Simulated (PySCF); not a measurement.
Constitutional and geometric isomers with formula C2H5B. Gas-phase values, no solvent. One relaxed conformer stands for each flexible species; it need not be the lowest. Strings in code marks are SMILES.

The numbers are results of PBE-D3(BJ)/def2-TZVP // PBE0-D4/def2-TZVP in PySCF, not measurements. Excitations are Tamm–Dancoff values on a coarser integration grid. The basis has no diffuse functions, so Rydberg states are missing or too high.

| species | T1 excitation (TDA) (eV) | HOMO (eV) | S1 oscillator strength | HOMO–LUMO gap (eV) | brightest of the four lowest singlets (TDA) (eV) |
|---|---|---|---|---|---|
| `C1BC1` | 3.29 | -6.11 | 0.000 | 3.80 | – |
| `[H]/B=C/C` | 2.41 | (withheld) | (withheld) | 2.85 | (withheld) |
| `BC=C` | 3.61 | (withheld) | 0.000 | 4.39 | 6.14 |
| `C=BC` | 3.00 | -5.08 | 0.000 | 3.40 | 6.86 |

Question: Fill in the missing entries.

Answer: 
- `[H]/B=C/C`, HOMO (eV): -5.20
- `[H]/B=C/C`, S1 oscillator strength: 0.000
- `[H]/B=C/C`, brightest of the four lowest singlets (TDA) (eV): 6.67
- `BC=C`, HOMO (eV): -7.49
